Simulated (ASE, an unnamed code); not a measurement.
Li (bcc), crystal, target 420 K and zero pressure, in several runs:
- A: the machine-learned potential CHGNet 0.3.0 (ASE), 54 atoms, 2.3 ps
- B: r2SCAN (plane waves, PAW; the unnamed code), 54 atoms, 1.5 ps, cutoff 500 eV, k-points: 2x2x2 mesh shifted by half a step, no spin polarisation or spin-orbit coupling
- C: PBE (plane waves, PAW; the unnamed code), 128 atoms, 1.4 ps, cutoff 420 eV, k-points: one point, (1/4, 1/4, 1/4), no spin polarisation or spin-orbit coupling
Coordination counts bonds to each run's first minimum. On one frame of each DFT run, denser k-meshes moved the pressure by -0.02 to -0.01 GPa and the forces by up to 0.01 eV/Å rms.

```tsv
quantity	A	B	C
mean temperature	414 ± 1 K	413 ± 1 K	438 ± 1 K
mean pressure	-0.05 ± 0.01 GPa	0.22 ± 0.01 GPa	0.10 GPa
volume per atom	21.2 Å³	21.9 Å³	(withheld)
density	0.54 g/cm³	0.53 g/cm³	(withheld)
first peak of g(r)	3.03 Å, height 2.8	3.03 Å, height 3.0	(withheld)
coordination of Li	13.89 (14-fold 65 %, 13-fold 20 %, 15-fold 12 %)	13.86 (14-fold 66 %, 13-fold 22 %, 15-fold 10 %)	(withheld)
Li-Li-Li angle	mean 96°, spread 35°, most frequent near 56°	mean 96°, spread 35°, most frequent near 56°	(withheld)
mean vibrational (phonon) frequency	5.9 THz	6.4 THz	(withheld)
```

### Question
Some entries are withheld; supply them.

### Answer

- volume per atom, C: 21.4 Å³
- density, C: 0.54 g/cm³
- first peak of g(r), C: 3.04 Å, height 2.9
- coordination of Li, C: 13.82 (14-fold 61 %, 13-fold 25 %, 15-fold 10 %)
- Li-Li-Li angle, C: mean 96°, spread 35°, most frequent near 56°
- mean vibrational (phonon) frequency, C: 6.3 THz
